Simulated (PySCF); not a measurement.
Gas-phase reaction: 6 SiO(OH)2 + H3SiOH = Si3O3 + 4 Si(OH)4

Energies from PySCF (xtb for GFN2), thermal terms from the rigid-rotor harmonic-oscillator model, ideal gas at 1 bar. † marks an energy on the PBE0/def2-TZVP geometry and frequencies; other levels use their own. 6-31G* has spherical d functions here. All species are closed-shell singlets. B3LYP is the form with VWN-RPA correlation. SiO(OH)2, H3SiOH, Si3O3: computed as isolated molecules; such fragments, hydroxides, amides, oligomers or adducts are transient or little studied in the gas. The harmonic model lacks anharmonicity and excited electronic states, which grow with temperature; levels with a mode under 35 cm⁻¹ are left out. Internal rotation in SiO(OH)2, H3SiOH, Si(OH)4 is treated as a harmonic vibration of one conformer, which makes the entropy rough. Soft modes under 120 cm⁻¹ make the harmonic entropy rough for Si3O3.

ΔH° and ΔS° at 298 K: B3LYP/def2-TZVP† -906 kJ, -360 J/K; BLYP/def2-TZVP† -798 kJ, -360 J/K; GFN2-xTB -88 kJ, -357 J/K; HF/6-31G* -1102 kJ, -369 J/K; HF/def2-TZVP† -1071 kJ, -360 J/K.

**Question.** With the heat capacities included, give log10 K (1 bar) at 500, 800, 1000, 1600, 2500 K from B3LYP/def2-TZVP†, BLYP/def2-TZVP†, GFN2-xTB, HF/6-31G*, HF/def2-TZVP†.

**Answer.** 
| T (K) | B3LYP/def2-TZVP† | BLYP/def2-TZVP† | GFN2-xTB | HF/6-31G* | HF/def2-TZVP† |
|---|---|---|---|---|---|
| 500 | 76.1 | 64.8 | -9.1 | 96.1 | 93.3 |
| 800 | 41.2 | 34.1 | -12.0 | 53.5 | 51.9 |
| 1000 | 29.7 | 24.0 | -12.8 | 39.5 | 38.3 |
| 1600 | 12.6 | 9.1 | -13.9 | 18.6 | 18.0 |
| 2500 | 2.7 | 0.4 | -14.2 | 6.4 | 6.1 |
